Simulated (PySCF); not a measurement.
C2HF4, SMILES FC([C](F)F)F (connectivity only; charge and spin as stated), charge +1, multiplicity 1.

Geometry optimised at B3LYP-D3(BJ)/def2-SVP. The spin state was assumed, not searched. The isomer is the one that the SMILES or the coordinates give; other isomers of the formula were not compared. The values are those of a single conformer.

Two levels are set side by side: TDA-PBE/def2-SVPD (PySCF) and TDA-B3LYP/def2-SVPD (PySCF). Vertical, same geometry. The lowest singlet is HOMO→LUMO 99 % with PBE and HOMO→LUMO 99 % with the other functional; states are paired by order. Differences are taken from unrounded values.

```tsv
quantity	TDA-B3LYP	TDA-PBE	TDA-PBE minus TDA-B3LYP
lowest singlet excitation (eV)	4.57	3.57	-1.01
lowest triplet excitation (TDA) (eV)	3.85	2.94	-0.92
first bright state (f over 0.05) (eV)	10.18	9.09	-1.09
its oscillator strength	0.12	0.08	-0.04
```

Functionals without exact exchange tend to place singlet excitations lower, as here. Differences between two approximate levels are no errors against the true value.

Rough cost on one machine, each run with all the roots and properties that it gave: TDA-B3LYP against TDA-PBE within a factor of 2.
